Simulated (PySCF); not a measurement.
Gas-phase reaction: MoF6 + 2 ClO ⇌ MoO2Cl2 + 6 F

Energies from PySCF (xtb for GFN2), thermal terms from the rigid-rotor harmonic-oscillator model, ideal gas at 1 bar. † marks an energy on the PBE0/def2-TZVP geometry and frequencies; other levels use their own. Open shells (unrestricted): ClO (multiplicity 2), F (multiplicity 2); the rest are closed-shell singlets. GFN2 has no spin-polarisation term. Spin-orbit splitting is ignored; it lowers the true energy and changes the entropy of ClO, F. B3LYP is the form with VWN-RPA correlation. Mo: scalar-relativistic def2 core potential, no spin-orbit coupling.

| level | ΔH°(298 K), kJ |
|---|---|
| B3LYP/def2-TZVP† | 1259 |
| BLYP/def2-TZVP† | 1386 |
| GFN2-xTB | ___ |
| PBE0/def2-QZVP† | ___ |
| PBE0/def2-SVP† | 1229 |
| PBE0/def2-TZVP | ___ |

### Question
Some entries are withheld; supply them.

### Answer

- GFN2-xTB, ΔH°(298 K), kJ: 1552
- PBE0/def2-QZVP†, ΔH°(298 K), kJ: 1262
- PBE0/def2-TZVP, ΔH°(298 K), kJ: 1227
